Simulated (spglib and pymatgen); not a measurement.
The cell below is in an arbitrary setting: basis, origin, orientation and order of atoms are not standard.

```
Co3C2(SeO5)2
1.0
   -2.76612    -9.93391    -0.76668
    2.01797    -6.59712    -3.91972
   -2.30412     5.75000     9.56063
C Co O Se
2 3 10 2
Direct
  0.33084   0.80219   0.09874
  0.24484   0.93199   0.27074
  0.97964   0.11119   0.80114
  0.59604   0.62299   0.56834
  0.28784   0.36709   0.18474
  0.33869   0.47144   0.08304
  0.28169   0.91484   0.57384
  0.23699   0.26274   0.28644
  0.09174   0.47399   0.57694
  0.67079   0.44254   0.79564
  0.90489   0.29164   0.57384
  0.72904   0.92199   0.30234
  0.84664   0.81219   0.06714
  0.48394   0.26019   0.79254
  0.29399   0.81934   0.79564
  0.94699   0.64734   0.86644
  0.62869   0.08684   0.50304
```

Problem. What is the symmetry of this crystal? Give space group, standard cell and sites.

Solution. Monoclinic, point group 2/m, Pearson symbol mS34; the primitive cell holds 17 atoms. Sites, in one of the equivalent choices of origin:

Space group C2/m (No. 12); a = 9.301 Å, b = 6.630 Å, c = 7.935 Å, α = γ = 90.00°, β = 117.61°

```json
[
 {"atom": "Co", "site": "2b", "symmetry": "2/m", "x": "0.0000", "y": "0.5000", "z": "0.0000"},
 {"atom": "Co", "site": "4i", "symmetry": "m", "x": "0.1918", "y": "0.0000", "z": "0.1805"},
 {"atom": "C", "site": "4i", "symmetry": "m", "x": "0.0430", "y": "0.5000", "z": "0.4359"},
 {"atom": "Se", "site": "4i", "symmetry": "m", "x": "0.1591", "y": "0.0000", "z": "0.7423"},
 {"atom": "O", "site": "4i", "symmetry": "m", "x": "0.3039", "y": "0.0000", "z": "0.4814"},
 {"atom": "O", "site": "4i", "symmetry": "m", "x": "0.0588", "y": "0.0000", "z": "0.8785"},
 {"atom": "O", "site": "4i", "symmetry": "m", "x": "0.4491", "y": "0.0000", "z": "0.2569"},
 {"atom": "O", "site": "8j", "symmetry": "1", "x": "0.1946", "y": "0.3116", "z": "0.1525"}
]
```

Structure: Materials Project mp-552260, relaxed with DFT. Worked out with spglib and pymatgen to 0.01 Å.
